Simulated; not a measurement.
Input file for the program: R-BLYP/def2-TZVPP on C2H6GeO (SMILES C=[CH][GeH2][OH]), a point of a torsion scan.

Input for the program:
```yaml
crystal:
  periodic: [false, false, false]
  atoms:
    - {symbol: C, position_ang: [1.80581013, -0.08174054, 0.11406549]}
    - {symbol: C, position_ang: [0.65231098, 0.10063648, -0.50653612]}
    - {symbol: Ge, position_ang: [-1.05411040, 0.35132762, 0.40864134]}
    - {symbol: O, position_ang: [-2.15795262, -0.86151180, -0.20459632]}
    - {symbol: H, position_ang: [1.86917655, -0.08367964, 1.19146779]}
    - {symbol: H, position_ang: [2.73406712, -0.23395583, -0.41667348]}
    - {symbol: H, position_ang: [0.62595046, 0.09179224, -1.58981455]}
    - {symbol: H, position_ang: [-1.68746289, 1.70293850, 0.14950990]}
    - {symbol: H, position_ang: [-0.94987819, 0.10906918, 1.89055550]}
    - {symbol: H, position_ang: [-2.95755652, -0.56835339, -0.63300755]}
basis:
  gaussian:
    orbitals: def2-TZVPP
hamiltonian:
  xc: {name: BLYP}
scf: {lower_state_search: off}
```

The log:

```
WARN dft: RAYON_NUM_THREADS=1 ignored (pool sized by the plan → 1); use --threads N
Functional definition: BLYP
these checks for a lower state are left out or cut short: stability, starts, cluster_reference, orbital_swaps, neighbouring_geometries, increment
integrals: 0.14 GiB planned
1223 factors; their error is unknown
mean field: 0.98 GiB planned
mean field evaluation 1: about -60722.0269 eV, gradient 9.4e1 eV
mean field evaluation 2: about -60654.6837 eV, gradient 1.9e2 eV
mean field evaluation 4: about -60737.6307 eV, gradient 2.2e1 eV
mean field evaluation 8: about -60738.5746 eV, gradient 2.1e-1 eV
mean field evaluation 16: about -60738.5489 eV, gradient 1.8e-4 eV
mean field -60738.54891887 eV, -2232.1005027015 hartree, gradient 3.0e-6 eV, S^2 0.000000; 0 other end points of the search recorded, 0 dependent functions left out
reference -60738.54928488 eV, -2232.1005161519 hartree; 29, 29 occupied and 196, 196 virtual orbitals, 1223 factors
Total energy: -60738.54928488 eV, -2232.1005161519 hartree
Checks for a lower state left out: stability, starts, cluster_reference, orbital_swaps, neighbouring_geometries, increment
```

The calculation finished and met its thresholds.

Cost: around 1.9 core-seconds (rough).
